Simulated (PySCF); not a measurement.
Al(F)2(NMe2) (C₂H₆AlF₂N), SMILES C[N](C)[Al]([F])[F].

The structure is a stationary point at PBE-D3(BJ)/def2-SVP. The structure was generated by enumeration; whether it is a known compound was not checked. Other conformers were not sampled.

Method: PBE-D3(BJ)/def2-SVP (PySCF).

Frequencies are harmonic and unscaled.

Q: Estimate the vibrational spectrum. (The exact figures need the calculation; the answer reports its results.)

A: 
```json
[
 {"mode": "1", "ν (cm⁻¹)": "78", "IR (km/mol)": "0.0", "moving atoms (share of kinetic energy)": "F 41 %, C 39 %, H 20 %"},
 {"mode": "2", "ν (cm⁻¹)": "101", "IR (km/mol)": "1.8", "moving atoms (share of kinetic energy)": "F 46 %, C 30 %, H 16 %"},
 {"mode": "3", "ν (cm⁻¹)": "166", "IR (km/mol)": "0.4", "moving atoms (share of kinetic energy)": "H 48 %, N 31 %, F 11 %"},
 {"mode": "4", "ν (cm⁻¹)": "212", "IR (km/mol)": "30.6", "moving atoms (share of kinetic energy)": "F 72 %, C 15 %"},
 {"mode": "5", "ν (cm⁻¹)": "238", "IR (km/mol)": "25.3", "moving atoms (share of kinetic energy)": "Al 44 %, H 40 %, F 13 %"},
 {"mode": "6", "ν (cm⁻¹)": "247", "IR (km/mol)": "0.0", "moving atoms (share of kinetic energy)": "H 98 %"},
 {"mode": "7", "ν (cm⁻¹)": "281", "IR (km/mol)": "7.8", "moving atoms (share of kinetic energy)": "C 29 %, F 27 %, N 19 %, Al 13 %, H 12 %"},
 {"mode": "8", "ν (cm⁻¹)": "301", "IR (km/mol)": "49.2", "moving atoms (share of kinetic energy)": "N 37 %, H 36 %, Al 19 %"},
 {"mode": "9", "ν (cm⁻¹)": "339", "IR (km/mol)": "8.2", "moving atoms (share of kinetic energy)": "C 35 %, H 31 %, Al 18 %, F 13 %"},
 {"mode": "10", "ν (cm⁻¹)": "585", "IR (km/mol)": "0.3", "moving atoms (share of kinetic energy)": "F 37 %, C 29 %, H 15 %, N 14 %"},
 {"mode": "11", "ν (cm⁻¹)": "818", "IR (km/mol)": "82.3", "moving atoms (share of kinetic energy)": "F 42 %, Al 40 %, C 13 %"},
 {"mode": "12", "ν (cm⁻¹)": "933", "IR (km/mol)": "106.9", "moving atoms (share of kinetic energy)": "Al 53 %, F 47 %"},
 {"mode": "13", "ν (cm⁻¹)": "1008", "IR (km/mol)": "121.5", "moving atoms (share of kinetic energy)": "H 41 %, C 34 %, N 19 %"},
 {"mode": "14", "ν (cm⁻¹)": "1054", "IR (km/mol)": "2.0", "moving atoms (share of kinetic energy)": "H 74 %, C 24 %"},
 {"mode": "15", "ν (cm⁻¹)": "1075", "IR (km/mol)": "0.0", "moving atoms (share of kinetic energy)": "H 80 %, C 20 %"},
 {"mode": "16", "ν (cm⁻¹)": "1127", "IR (km/mol)": "0.0", "moving atoms (share of kinetic energy)": "H 69 %, C 20 %, N 11 %"},
 {"mode": "17", "ν (cm⁻¹)": "1206", "IR (km/mol)": "77.8", "moving atoms (share of kinetic energy)": "N 59 %, C 33 %, H 8 %"},
 {"mode": "18", "ν (cm⁻¹)": "1276", "IR (km/mol)": "47.1", "moving atoms (share of kinetic energy)": "N 42 %, H 34 %, C 21 %"},
 {"mode": "19", "ν (cm⁻¹)": "1379", "IR (km/mol)": "1.6", "moving atoms (share of kinetic energy)": "H 87 %, C 12 %"},
 {"mode": "20", "ν (cm⁻¹)": "1402", "IR (km/mol)": "0.0", "moving atoms (share of kinetic energy)": "H 97 %"},
 {"mode": "21", "ν (cm⁻¹)": "1404", "IR (km/mol)": "11.0", "moving atoms (share of kinetic energy)": "H 83 %, C 17 %"},
 {"mode": "22", "ν (cm⁻¹)": "1408", "IR (km/mol)": "9.7", "moving atoms (share of kinetic energy)": "H 97 %"},
 {"mode": "23", "ν (cm⁻¹)": "1428", "IR (km/mol)": "23.7", "moving atoms (share of kinetic energy)": "H 96 %"},
 {"mode": "24", "ν (cm⁻¹)": "1453", "IR (km/mol)": "2.3", "moving atoms (share of kinetic energy)": "H 93 %"},
 {"mode": "25", "ν (cm⁻¹)": "2896", "IR (km/mol)": "59.6", "moving atoms (share of kinetic energy)": "H 97 %"},
 {"mode": "26", "ν (cm⁻¹)": "2901", "IR (km/mol)": "123.5", "moving atoms (share of kinetic energy)": "H 97 %"},
 {"mode": "27", "ν (cm⁻¹)": "2946", "IR (km/mol)": "92.1", "moving atoms (share of kinetic energy)": "H 91 %, C 9 %"},
 {"mode": "28", "ν (cm⁻¹)": "2956", "IR (km/mol)": "0.0", "moving atoms (share of kinetic energy)": "H 90 %, C 10 %"},
 {"mode": "29", "ν (cm⁻¹)": "3050", "IR (km/mol)": "13.5", "moving atoms (share of kinetic energy)": "H 91 %, C 9 %"},
 {"mode": "30", "ν (cm⁻¹)": "3050", "IR (km/mol)": "9.2", "moving atoms (share of kinetic energy)": "H 91 %, C 9 %"}
]
```
